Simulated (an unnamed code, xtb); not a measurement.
One start relaxed at several levels (xtb for GFN2-xTB, else the unnamed code in def2-TZVP; the unnamed code runs unrestricted): [Al(Me)2(OH)]+ (intended: bonds 2 Al–C, 1 Al–O, 6 C–H, 1 H–O), torsions set: C2-Al1-C6-H7 = 180 deg, C6-Al1-C2-H3 = 120 deg.

```xyz
11

Al     0.1245     0.3597    -0.0814
C      1.4606    -0.9750     0.5754
H      2.2577    -1.1306    -0.1555
H      1.0254    -1.9533     0.7867
H      1.9510    -0.6305     1.4902
C     -1.8177    -0.0223    -0.3569
H     -2.3494     0.8601    -0.7210
H     -2.3003    -0.3012     0.5837
H     -2.0037    -0.8293    -1.0669
O      0.6602     1.8784    -0.4277
H      0.9917     2.7439    -0.6265
```
Charge +1, spin multiplicity 2.

Bonds are judged by distance (1.2 times the sum of covalent radii, 1.32 for bridging hydrogen, 1.5 where pieces are held stiffly; atoms across a flat four-ring of two O, N, S or halogen bridges, and doubly bridged s-block atoms, are not joined).

The multiplicity alone is fixed; the levels may sit in different spatial states.

```tsv
level	first stationary point	lowering from it (kcal/mol)	final structure	point group	Al–C bonds (Å)	Al–O bonds (Å)	C–H bonds (Å)	lowest mode (cm⁻¹)	rough cost (core-s, shared machine)
GFN2-xTB	minimum	0.0	same bonds	Cs	2.036 to 2.037	1.615	1.090 to 1.092	21	-
PBE	very flat minimum (lowest mode 5i cm⁻¹; its symmetry is not resolved)	0.0	same bonds	Cs	2.032 to 2.036	1.639	1.093 to 1.100	5i	200
B3LYP (VWN5)	very flat minimum (lowest mode 20 cm⁻¹; its symmetry is not resolved)	0.0	same bonds	Cs	2.032 to 2.059	1.623	1.084 to 1.093	20	300
```

GFN2-xTB: This xTB method has no spin polarisation; the multiplicity only sets the occupations.
PBE, B3LYP (VWN5): At the end point <S²> = 0.76.
